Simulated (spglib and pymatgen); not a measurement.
Space group C2/m (No. 12); a = 11.089 Å, b = 6.512 Å, c = 8.681 Å, α = γ = 90.00°, β = 111.82°

```tsv
atom	site	symmetry	x	y	z
Cs	4i	m	0.1980	0.0000	0.6100
Cs	2a	2/m	0.0000	0.0000	0.0000
H	2b	2/m	0.0000	0.5000	0.0000
Se	4i	m	0.4289	0.0000	0.2341
O	4i	m	0.2871	0.0000	0.2576
O	4i	m	0.3970	0.0000	0.0221
O	8j	1	0.0149	0.2877	0.3094
```

**Question.** Which lines does a powder of this crystal give with Mo Kα radiation (λ = 0.71073 Å)?

**Answer.** Simulated powder pattern, Mo Kα, λ = 0.71073 Å (kinematic, ideal powder, no thermal factors, no anomalous dispersion; the 30 strongest lines at most, above 1 %, up to 2θ = 45°):

```
2θ (°)  d (Å)  I/Imax (%)       hkl
------  -----  ----------  --------
10.87   3.751          51     (201)
11.29   3.611         100  (-1 1 2)
12.53   3.256          42     (020)
12.71   3.210          72  (-3 1 1)
15.20   2.686         7.7     (003)
16.23   2.517         5.9  (-2 2 2)
16.62   2.459          45     (221)
17.44   2.344          16  (-4 0 3)
18.22   2.245          23     (113)
18.85   2.170          12  (-2 0 4)
20.86   1.963          16     (510)
21.09   1.941          17  (-1 3 2)
21.53   1.902          13  (-4 2 3)
21.90   1.871          17  (-3 3 1)
22.21   1.845         5.8  (-6 0 2)
22.70   1.806          12  (-2 2 4)
25.21   1.628         8.2     (040)
25.26   1.625         7.9     (422)
25.55   1.607          11     (133)
25.58   1.605          12  (-6 2 2)
26.64   1.542          11  (-5 1 5)
27.52   1.494         8.4     (530)
27.53   1.494         8.8     (241)
27.97   1.471         5.4     (314)
28.48   1.444         7.4     (025)
28.55   1.441         7.8  (-7 1 4)
29.15   1.412         6.4  (-3 1 6)
30.82   1.337         6.0  (-4 4 3)
32.20   1.281         5.4  (-5 3 5)
33.10   1.248         5.7  (-1 5 2)
```

The structure is the DFT-relaxed one (GGA, GGA+U or r2SCAN) of Materials Project entry mp-23980. (spglib and pymatgen; tolerance 0.01 Å.)
